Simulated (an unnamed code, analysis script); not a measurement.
# SrMn2As2: spin spirals and exchange

Does a spiral lie below the collinear start of SrMn2As2, and how stiff are the moments?

Method: PBE, PAW set soft_2, in the unnamed code.

**What experiment says.**

For SrMn2As2, trigonal, corrugated honeycomb Mn layers (Sn-flux-grown single crystal, equal domain populations assumed, 5 K), “Collinear antiferromagnetism in trigonal SrMn2As2 revealed by single-crystal neutron diffraction” (2016, arxiv:1605.02004) gives, by single-crystal neutron diffraction: moment (ordered moment per Mn, in the ab plane) 3.6 ± 0.2 μB [depends on averaging over magnetic domains with moments taken along high-symmetry …].

Most raw output is cut from this account.

In doubt: warnings of the run leave room for a lower electronic state (step 2), so energies may not be the lowest and differences between runs may mislead.

### Step 1. The starting structure

Symmetry: P-3m1, No. 164, trigonal system. Conventional cell: a = 4.076 Å, b = 4.076 Å, c = 7.351 Å, α = 90.00°, β = 90.00°, γ = 120.00°. Sr has 6 As at 3.14 Å nearest. Nearest to Mn lie 4 As at 2.43 to 2.48 Å. Nearest to As lie 4 Mn at 2.43 to 2.48 Å and 3 Sr at 3.14 Å. Farther neighbours are not listed.

As a file:

```cif
data_structure
_symmetry_space_group_name_H-M 'P 1'
_symmetry_Int_Tables_number 1
_cell_length_a 4.0763
_cell_length_b 4.0763
_cell_length_c 7.3515
_cell_angle_alpha 90.000
_cell_angle_beta 90.000
_cell_angle_gamma 120.000
_cell_volume 105.79
loop_
_atom_site_label
_atom_site_type_symbol
_atom_site_fract_x
_atom_site_fract_y
_atom_site_fract_z
_atom_site_occupancy
Sr1 Sr 0.00000 0.00000 0.00000 1
Mn2 Mn 0.66667 0.33333 0.38768 1
Mn3 Mn 0.33333 0.66667 0.61232 1
As4 As 0.66667 0.33333 0.71796 1
As5 As 0.33333 0.66667 0.28204 1
```

The cell comes from the Materials Project, a database of computed structures, and the real compound, where it exists, may take another one.

The cell of this run holds 5 atoms, 2 of them with a starting moment; values «a cell» refer to the cell of the run in question.

### Step 2. Collinear start 1: ferro ++

The order that a run ends on hangs on its start, so several orders are typed and the lowest is carried on. The program's own search can turn an unstable start over.

File input.yaml:

```yaml
crystal:
  lattice:
    - [4.0763099881, 0.0, 0.0]
    - [-2.0381549941, 3.5301880034, 0.0]
    - [0.0, 0.0, 7.351467]
  atoms:
    - { symbol: Sr, position: [0.0, 0.0, 0.0] }
    - { symbol: Mn, position: [0.66666667, 0.33333333, 0.387683], spin: 3.5 }
    - { symbol: Mn, position: [0.33333333, 0.66666667, 0.612317], spin: 3.5 }
    - { symbol: As, position: [0.66666667, 0.33333333, 0.717957] }
    - { symbol: As, position: [0.33333333, 0.66666667, 0.282043] }
magnetization:
  spin_polarized: true
kpoints:
  mp_grid: { grid: [8, 8, 4] }
hamiltonian:
  xc: pbe
scf:
  occupations: { method: fermi_dirac, width: 0.05 }
  max_iter: 120
  convergence: { dr2_threshold: 1.0e-08 }
output:
  write_density: true
  write_potential: true
  elf: true
  volumetric_format: npy
```

Started as:

```sh
dft run input.yaml --threads 1 --pin off --max-ram 4096MiB --backend cpu --events-out ev --progress --plain --runs-dir out
```

Wall time 32 s (1 thread of Arm Neoverse V1, shared host); peak memory 0.56 GiB.

It ends ferromagnetic, with 2.71 μB on the largest site.

### Step 3. Collinear start 2: antiferro +-

A self-consistent run from these starting moments shows which magnetic state they lead to.

input.yaml, the sections that differ from step 2:

```yaml
crystal:
  lattice:
    - [4.0763099881, 0.0, 0.0]
    - [-2.0381549941, 3.5301880034, 0.0]
    - [0.0, 0.0, 7.351467]
  atoms:
    - { symbol: Sr, position: [0.0, 0.0, 0.0] }
    - { symbol: Mn, position: [0.66666667, 0.33333333, 0.387683], spin: 3.5 }
    - { symbol: Mn, position: [0.33333333, 0.66666667, 0.612317], spin: -3.5 }
    - { symbol: As, position: [0.66666667, 0.33333333, 0.717957] }
    - { symbol: As, position: [0.33333333, 0.66666667, 0.282043] }
# magnetization, kpoints, hamiltonian, scf: as in step 2
# output: removed
```

Run time: 46 s. Hardware: 1 thread; peak memory 0.53 GiB.

It ends antiferromagnetic, with 3.32 μB on the largest site.

### Step 4. Which start is lowest

| typed order | atoms | final state | energy (meV/atom) | largest moment (μB) |
| --- | --- | --- | --- | --- |
| ferro ++ | 5 | ferromagnetic | 106.59 | 2.71 |
| antiferro +- | 5 | antiferromagnetic | 0.00 | 3.32 |

The session goes on from the lowest state with moments found, typed antiferro +-.

Spin moment in the atom's sphere by atom:

| atom | spin moment in the atom's sphere (μB) |
| --- | --- |
| Sr1 | 0.00 |
| Mn2 | 3.32 |
| Mn3 | -3.32 |
| As4 | 0.02 |
| As5 | -0.02 |

Tables count atoms from 1; parts of the log count from 0.

### Step 5. The same state on a denser mesh

Levels at the Fermi energy are partly filled, so moments and energy differences can hang on the k-mesh, and the state is solved again on a denser one.

input.yaml, the sections that differ from step 3:

```yaml
crystal:
  lattice:
    - [4.0763099881, 0.0, 0.0]
    - [-2.0381549941, 3.5301880034, 0.0]
    - [0.0, 0.0, 7.351467]
  atoms:
    - { symbol: Sr, position: [0.0, 0.0, 0.0] }
    - { symbol: Mn, position: [0.66666667, 0.33333333, 0.387683], spin: 3.32 }
    - { symbol: Mn, position: [0.33333333, 0.66666667, 0.612317], spin: -3.32 }
    - { symbol: As, position: [0.66666667, 0.33333333, 0.717957] }
    - { symbol: As, position: [0.33333333, 0.66666667, 0.282043] }
kpoints:
  mp_grid: { grid: [11, 11, 6] }
basis:
  ecutwfc: 420.0
checkpoint:
  read: start
  write: ck
  compress: false
  write_wavefunctions: false
  write_every: 100000
# magnetization, hamiltonian, scf: as in step 3
```

Started as:

```sh
dft run input.yaml --threads 4 --pin off --max-ram 16384MiB --backend cpu --events-out ev --progress --plain --runs-dir out
```

Run time: 20 s. Hardware: 4 threads; peak memory 0.81 GiB; 77 s of CPU time.

Spin moment in the atom's sphere by atom:

| atom | spin moment in the atom's sphere (μB) |
| --- | --- |
| Sr1 | 0.00 |
| Mn2 | 3.32 |
| Mn3 | -3.32 |
| As4 | 0.02 |
| As5 | -0.02 |

The run ends antiferromagnetic, with a net moment of 0 μB a cell.

Each spiral starts from these moments, tilted 90° from the rotation axis z (a flat spiral), with their directions locked in the turning frame; energies are taken at the locked directions, corrected for the field of the lock. Spin–orbit coupling is switched off, so the energy does not depend on how the axis lies in the crystal. The folder named start holds the saved collinear state, from which each run begins.

The runs on spinors take the mesh 12×12×4.

### Step 6. q = (0, 0, 0)

The reference is the same input at q = 0, so that basis and exchange-correlation form match those at other q. Every q is chosen so that q/2 is a mesh vector: every spiral then samples the k-points of q = 0, and much mesh noise cancels.

File input.yaml:

```yaml
crystal:
  lattice:
    - [4.0763099881, 0.0, 0.0]
    - [-2.0381549941, 3.5301880034, 0.0]
    - [0.0, 0.0, 7.351467]
  atoms:
    - { symbol: Sr, position: [0.0, 0.0, 0.0] }
    - { symbol: Mn, position: [0.66666667, 0.33333333, 0.387683], spin: 3.32, spin_axis: [1.0, 0.0, 0.0] }
    - { symbol: Mn, position: [0.33333333, 0.66666667, 0.612317], spin: 3.32, spin_axis: [-1.0, 0.0, 0.0] }
    - { symbol: As, position: [0.66666667, 0.33333333, 0.717957] }
    - { symbol: As, position: [0.33333333, 0.66666667, 0.282043] }
kpoints:
  mp_grid: { grid: [12, 12, 4] }
hamiltonian:
  xc: pbe
scf:
  occupations: { method: fermi_dirac, width: 0.05 }
  max_iter: 120
  convergence: { dr2_threshold: 1.0e-08 }
basis:
  ecutwfc: 420.0
magnetization:
  noncollinear: true
  spin_spiral: { q: [0.0, 0.0, 0.0] }
  spin_locking: { lock_directions: true }
checkpoint:
  read: start
```

Started as:

```sh
dft run input.yaml --threads 1 --pin off --max-ram 4096MiB --backend cpu --events-out ev --progress --plain --runs-dir out
```

The job ended after 15 min (1 thread; peak memory 3.3 GiB).

The largest moment is 3.32 μB, against 3.32 μB in the collinear run.

### Step 7. q = (0, 0, 0.5)

Only q changes. The cell stays that of the crystal, since the generalised Bloch theorem carries the rotation from cell to cell.

input.yaml, as its differences from that of step 6:

```diff
@@ -23,3 +23,3 @@
   noncollinear: true
-  spin_spiral: { q: [0.0, 0.0, 0.0] }
+  spin_spiral: { q: [0.0, 0.0, 0.5] }
   spin_locking: { lock_directions: true }
```

Elapsed: 39 min, on 1 thread; peak memory 3.4 GiB.

The energy of the cell lies 89.1 meV above that at q = 0, and the largest moment is 3.30 μB against 3.32 μB.

### Step 8. q = (0.167, 0, 0)

input.yaml, as its differences from that of step 7:

```diff
@@ -23,3 +23,3 @@
   noncollinear: true
-  spin_spiral: { q: [0.0, 0.0, 0.5] }
+  spin_spiral: { q: [0.16666667, 0.0, 0.0] }
   spin_locking: { lock_directions: true }
```

The job ended after 19 min (1 thread; peak memory 3.4 GiB).

The energy of the cell lies 4.04 meV below that at q = 0, and the largest moment is 3.32 μB against 3.32 μB.

### Step 9. q = (0.333, 0, 0)

input.yaml, as its differences from that of step 8:

```diff
@@ -23,3 +23,3 @@
   noncollinear: true
-  spin_spiral: { q: [0.16666667, 0.0, 0.0] }
+  spin_spiral: { q: [0.33333333, 0.0, 0.0] }
   spin_locking: { lock_directions: true }
```

The job ended after 22 min (1 thread; peak memory 3.4 GiB).

The energy of the cell lies 17.9 meV above that at q = 0, and the largest moment is 3.32 μB against 3.32 μB.

### Step 10. q = (0.5, 0.167, 0)

input.yaml, as its differences from that of step 9:

```diff
@@ -23,3 +23,3 @@
   noncollinear: true
-  spin_spiral: { q: [0.33333333, 0.0, 0.0] }
+  spin_spiral: { q: [0.5, 0.16666667, 0.0] }
   spin_locking: { lock_directions: true }
```

The job ended after 27 min (1 thread; peak memory 3.5 GiB).

The energy of the cell lies 218 meV above that at q = 0, and the largest moment is 3.27 μB against 3.32 μB.

3 more runs differ from these in the same keys alone and are tabled below.

### Step 11. A run with settings changed

A test of how the program answers to a changed input.

input.yaml, as its differences from that of step 10:

```diff
@@ -12,3 +12,3 @@
 kpoints:
-  mp_grid: { grid: [12, 12, 4] }
+  mp_grid: { grid: [6, 6, 2] }
 hamiltonian:
@@ -25,3 +25 @@
   spin_locking: { lock_directions: true }
-checkpoint:
-  read: start
```

Started as:

```sh
dft run input.yaml --threads 4 --pin off --max-ram 16384MiB --backend cpu --events-out ev --progress --plain --runs-dir out
```

Run time: 80 s. Hardware: 4 threads; peak memory 1.2 GiB; 5.2 min of CPU time.

Against the run that it repeats: kpoints.mp_grid.grid to [6, 6, 2].

The run finished with changed settings (kpoints.mp_grid.grid = [6, 6, 2]); it serves as a test.

The net spin moment of the cell is 0.044 μB, against 0.039 μB in the run that it repeats (step 10), and the free energy moves by 1.8 meV an atom.

### Step 12. A run with settings changed

input.yaml, as its differences from that of step 11:

```diff
@@ -12,3 +12,3 @@
 kpoints:
-  mp_grid: { grid: [6, 6, 2] }
+  mp_grid: { grid: [12, 12, 4] }
 hamiltonian:
@@ -16,5 +16,6 @@
 scf:
-  occupations: { method: fermi_dirac, width: 0.05 }
+  occupations: { method: fermi_dirac, width: 0.3 }
   max_iter: 120
   convergence: { dr2_threshold: 1.0e-08 }
+  n_extra_bands: 0
 basis:
```

Run time: 0.06 s. Hardware: 4 threads; peak memory 0.086 GiB.

The run ended with an error.

The program's message: “Error: inconsistent input (scf.n_extra_bands, scf.occupations.method): n_bands = 70 leaves no empty band above the 70 bands that the deck's 70 electrons occupy (under non-collinear spin a band holds o …”

The change that led to it: scf.n_extra_bands = 0 and scf.occupations = {"method": "fermi_dirac", "width": 0.3}.

### Step 13. E(q)

| q (reciprocal lattice) | path length (1/Å) | E(q) − E(0) (meV a magnetic atom) | \|m\| Mn no. 2 (μB) | \|m\| Mn no. 3 (μB) |
| --- | --- | --- | --- | --- |
| (0, 0, 0) | 0.000 | 0.00 | 3.32 | 3.32 |
| (0.167, 0, 0) | 0.297 | -2.02 | 3.32 | 3.32 |
| (0.333, 0, 0) | 0.593 | 8.97 | 3.32 | 3.32 |
| (0.5, 0, 0) | 0.890 | 59.00 | 3.29 | 3.29 |
| (0.5, 0.167, 0) | 1.187 | 108.90 | 3.27 | 3.27 |
| (0.333, 0.333, 0) | 1.483 | 86.83 | 3.29 | 3.29 |
| (0.167, 0.167, 0) | 1.997 | 3.87 | 3.31 | 3.31 |
| (0, 0, 0) | 2.511 | 0.00 | 3.32 | 3.32 |
| (0, 0, 0.5) | 2.938 | 44.55 | 3.30 | 3.30 |

### Step 14. Outcome

| Property | Result |
| --- | --- |
| lowest point of the path | q = (0.167, 0, 0), -2.02 meV a magnetic atom from q = 0 |
| highest point | 109 meV a magnetic atom |

**Reading.** The lowest point, q = (0.167, 0, 0), gains only 2.0 meV a magnetic atom, so little that mesh and basis steps could decide it. The moments change by at most 2 % from their size at q = 0, so they are nearly rigid. Computed site moments are spin alone, inside a sphere; measured ones hold the orbital part and are lowered by fluctuations. No spin model is given, since this treatment keeps to cells with one magnetic atom. States with other phases between the sublattices can lie lower than any point of this path. The 8 spiral runs took 3.2 h of wall time, added up. The mesh is modest for this system and can leave errors of some meV. Energies are free energies at a smearing of 0.05 eV, and with partly filled levels differences shift, at times strongly, as the smearing goes to zero.

Calculation against experiment:

| quantity | measured | PBE, PAW set soft_2 |
| --- | --- | --- |
| moment (Mn) (μB) | 3.6 | 3.32 (-7.8 %) |

Measured values from arxiv:1605.02004 (2016).

Verdict: The moment is off by -7.8 %. No cell relaxation is part of this session.

[Logs and program files are shortened in this print: banners, set-up blocks, solver, clock and traceback lines can be left out without a mark of their own.]

[Logs are printed without paths, hosts, clocks, repeated set-up lines and the standing remarks that a program may print on its own settings, such as how far it seeks lower states.]

[Hosts, paths, dates, database ids (printed as entryN), source tags and the programs' standing remarks are cut or masked in the printed files.]
